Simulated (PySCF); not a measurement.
Gas-phase reaction: Sn(OH)2 ⇌ SnH2 + O2

Method: PySCF energies (xtb for GFN2) plus ideal-gas RRHO corrections (1 bar). † marks an energy on the PBE0/def2-TZVP geometry and frequencies; other levels use their own. MP2 freezes the core. Open shells (unrestricted): O2 (multiplicity 3); the rest are closed-shell singlets. GFN2 has no spin-polarisation term. Sn: scalar-relativistic def2 core potential, no spin-orbit coupling. Sn(OH)2, SnH2: computed as isolated molecules; such fragments, hydroxides, amides, oligomers or adducts are transient or little studied in the gas. MP2 isn't extrapolated to the basis-set limit.

MP2/def2-SVP† gives ΔH°(298 K) = 565 kJ.

### Question
What do ωB97M-V/def2-TZVP†, LDA/def2-TZVP†, GFN2-xTB give?

### Answer
ωB97M-V/def2-TZVP†: 597 kJ; LDA/def2-TZVP†: 632 kJ; GFN2-xTB: 767 kJ. For scale, ΔH°(298 K) is 565 kJ at this level, 597 kJ at ωB97M-V/def2-TZVP†, and runs from 500 to 767 kJ over the 18 levels computed.
